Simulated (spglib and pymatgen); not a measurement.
## Cs$_{2}$TlSbCl$_{6}$ in Fm-3m

Space group Fm-3m (No. 225); a = b = c = 11.4539 Å, α = β = γ = 90.00°

```json
[
 {"atom": "Cs", "site": "8c", "symmetry": "-43m", "x": "0.2500", "y": "0.2500", "z": "0.2500"},
 {"atom": "Tl", "site": "4b", "symmetry": "m-3m", "x": "0.5000", "y": "0.5000", "z": "0.5000"},
 {"atom": "Sb", "site": "4a", "symmetry": "m-3m", "x": "0.0000", "y": "0.0000", "z": "0.0000"},
 {"atom": "Cl", "site": "24e", "symmetry": "4m.m", "x": "0.0000", "y": "0.0000", "z": "0.2327"}
]
```

Q: Do the factor-group analysis of the Γ-point phonons.

A: Point group m-3m, 10 atoms in the primitive cell, 30 modes. Γ = A1g + Eg + T1g + 2T2g + 5T1u + T2u. Acoustic: T1u. IR active: 4T1u. Raman active: A1g + Eg + 2T2g. Silent: T1g + T2u. (Labels as in phonopy's character tables, standard setting.)

Structure: Materials Project mp-1112003, relaxed with DFT. Analysis: spglib and pymatgen, 0.01 Å.
